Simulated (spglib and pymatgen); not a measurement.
TmAlGa: a form to analyse

A powder of TmAlGa is hexagonal.

Simulated powder pattern, Cu Kα1, λ = 1.54056 Å (kinematic, ideal powder, no thermal factors, no anomalous dispersion; the 18 strongest lines at most, above 1 %, up to 2θ = 90°):

| 2θ (°) | I/Imax (%) |
|---|---|
| 23.32 | 43 |
| 25.63 | 3.4 |
| 34.93 | 100 |
| 40.98 | 47 |
| 47.68 | 6.9 |
| 48.97 | 4.1 |
| 52.68 | 7.5 |
| 54.91 | 28 |
| 58.36 | 7.6 |
| 64.65 | 5.6 |
| 68.82 | 20 |
| 70.75 | 26 |
| 73.77 | 3.8 |
| 74.65 | 7.9 |
| 80.43 | 1.1 |
| 88.03 | 5.1 |
| 88.14 | 7.4 |
| 88.87 | 5.2 |

### Question
What lattice and cell parameters give these lines?

### Answer
Centring P, a = b = 4.401 Å, c = 3.472 Å, α = β = 90.00°, γ = 120.00°. Lines: 23.32° (1 0 -1 0), 25.63° (0001), 34.93° (1 0 -1 1), 40.98° (1 1 -2 0), 47.68° (2 0 -2 0), 48.97° (1 1 -2 1), 52.68° (0002), 54.91° (2 0 -2 1), 58.36° (1 0 -1 2), 64.65° (2 1 -3 0), 68.82° (1 1 -2 2), 70.75° (2 1 -3 1), 73.77° (2 0 -2 2), 74.65° (3 0 -3 0), 80.43° (3 0 -3 1), 88.03° (2 1 -3 2), 88.14° (1 0 -1 3), 88.87° (2 2 -4 0). The structure behind the pattern has space group P-6m2 (No. 187); the lines alone need not fix it.

Coordinates from mp-1216531 of the Materials Project (computed, not measured). Analysis: spglib and pymatgen, 0.01 Å.
